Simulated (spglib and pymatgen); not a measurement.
```
CELL_PARAMETERS angstrom
      3.88660     0.00000     0.00000
      0.00000     3.88660     0.00000
      0.00000     0.00000     3.88660
ATOMIC_POSITIONS crystal
  Nd 0.00000 0.00000 0.00000
  Tl 0.50000 0.50000 0.50000
```

### Question
Give it as an XYZ file.

### Answer

```xyz
2
Lattice="3.8866 0.0000 0.0000 0.0000 3.8866 0.0000 0.0000 0.0000 3.8866" Properties=species:S:1:pos:R:3 pbc="T T T"
Nd     0.0000     0.0000     0.0000
Tl     1.9433     1.9433     1.9433
```

The structure is the DFT-relaxed one (GGA, GGA+U or r2SCAN) of Materials Project entry mp-571405. (spglib and pymatgen; tolerance 0.01 Å.)
